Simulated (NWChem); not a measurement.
Isomers of C2H7BFN, each optimised at B3LYP/6-31G* with NWChem, gas phase unless a solvent is named. Flexible species stand in one conformer each, which need not be the lowest. Pople sets run with spherical d functions. Shieldings are non-relativistic GIAO values without spin-orbit effects.

A: CB(N)CF
B: CCB(N)F
C: CNB(C)F
D: CN(C)BF

```json
[
 {"quantity": "dipole (D), B3LYP/6-31G*", "A": "1.54", "B": "2.14", "C": "…", "D": "2.24"},
 {"quantity": "orbital gap (eV), B3LYP/6-31G*", "A": "8.77", "B": "9.17", "C": "…", "D": "8.14"},
 {"quantity": "highest harmonic frequency (cm⁻¹), B3LYP/6-31G*", "A": "3676", "B": "3698", "C": "…", "D": "3165"},
 {"quantity": "11B shift against boron trifluoride, B3LYP/6-31G* (ppm)", "A": "29.3", "B": "19.8", "C": "…", "D": "14.9"}
]
```

Question: What belongs in the gaps?

Answer: 
- dipole (D), B3LYP/6-31G*, C: 2.07
- orbital gap (eV), B3LYP/6-31G*, C: 8.71
- highest harmonic frequency (cm⁻¹), B3LYP/6-31G*, C: 3608
- 11B shift against boron trifluoride, B3LYP/6-31G* (ppm), C: 18.9
